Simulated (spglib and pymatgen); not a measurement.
# Ba₃IrN₃ in P6₃/m

Space group P6₃/m (No. 176); a = 8.1794 Å, b = 8.1794 Å, c = 5.6274 Å, α = 90.00°, β = 90.00°, γ = 120.00°

| atom | site | symmetry | x | y | z |
|---|---|---|---|---|---|
| Ba | 6h | m.. | 0.0986 | 0.3620 | 0.2500 |
| Ir | 2d | -6.. | 0.6667 | 0.3333 | 0.2500 |
| N | 6h | m.. | 0.4290 | 0.3151 | 0.2500 |

### Question
Expand the sites to the full conventional cell.

### Answer
14 atoms, in fractional coordinates:

```tsv
atom	x	y	z
Ba	0.0986	0.3620	0.2500
Ba	0.2634	0.9014	0.2500
Ba	0.3620	0.2634	0.7500
Ba	0.6380	0.7366	0.2500
Ba	0.7366	0.0986	0.7500
Ba	0.9014	0.6380	0.7500
Ir	0.3333	0.6667	0.7500
Ir	0.6667	0.3333	0.2500
N	0.1139	0.4290	0.7500
N	0.3151	0.8861	0.7500
N	0.4290	0.3151	0.2500
N	0.5710	0.6849	0.7500
N	0.6849	0.1139	0.2500
N	0.8861	0.5710	0.2500
```

Coordinates from mp-1029626 of the Materials Project (computed, not measured). Analysis: spglib and pymatgen, 0.01 Å.
